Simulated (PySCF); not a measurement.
Gas-phase reaction: C3H4 (allene) + 2 SiH4 ⇌ (CH3)2SiH2 + CH3SiH

Energies from PySCF, thermal terms from the rigid-rotor harmonic-oscillator model, ideal gas at 1 bar. † marks an energy on the PBE0/def2-TZVP geometry and frequencies; other levels use their own. MP2 freezes the core. 6-31G* has spherical d functions here. All species are closed-shell singlets. B3LYP is the form with VWN-RPA correlation. CH3SiH: computed as isolated molecules; such fragments, hydroxides, amides, oligomers or adducts are transient or little studied in the gas. MP2 isn't extrapolated to the basis-set limit.

```tsv
level	ΔH°(298 K), kJ
B3LYP/6-31G*	-109
B3LYP/def2-TZVP†	___
BLYP/def2-TZVP†	___
HF/def2-TZVP†	___
MP2/def2-SVP†	-119
MP2/def2-TZVPP†	-134
PBE/def2-TZVP†	-118
PBE0/def2-TZVP	-134
r2SCAN/def2-TZVP†	-118
ωB97M-V/def2-TZVP†	___
ωB97X-V/def2-TZVP†	-129
```

Q: Complete the blanks.

A: 
- B3LYP/def2-TZVP†, ΔH°(298 K), kJ: -95
- BLYP/def2-TZVP†, ΔH°(298 K), kJ: -76
- HF/def2-TZVP†, ΔH°(298 K), kJ: -85
- ωB97M-V/def2-TZVP†, ΔH°(298 K), kJ: -135
